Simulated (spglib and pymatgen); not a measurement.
```
CsDyZnSe3
1.0
    2.10760    -8.04479     0.00000
    2.10760     8.04479     0.00000
    0.00000     0.00000    10.99342
Cs Dy Zn Se
2 2 2 6
Direct
  0.25857   0.74143   0.25000
  0.74143   0.25857   0.75000
  0.00000   0.00000   0.50000
  0.00000   0.00000   0.00000
  0.53989   0.46011   0.25000
  0.46011   0.53989   0.75000
  0.61695   0.38305   0.44182
  0.38305   0.61695   0.55818
  0.38305   0.61695   0.94182
  0.61695   0.38305   0.05818
  0.94564   0.05436   0.25000
  0.05436   0.94564   0.75000
```

Q: Compute the reciprocal basis b1, b2, b3 (a_i·b_j = 2π δ_ij).

A: rows in 1/Å:
```
 1.4906  -0.3905   0.0000
 1.4906   0.3905   0.0000
 0.0000   0.0000   0.5715
```

Zone volume 0.6654 Å⁻³.

Q: How many irreducible k-points remain of a Γ-centred 8×8×3 mesh, with time reversal?

A: 42 of 192.

Coordinates from mp-1102146 of the Materials Project (computed, not measured). By spglib and pymatgen, symprec 0.01 Å.
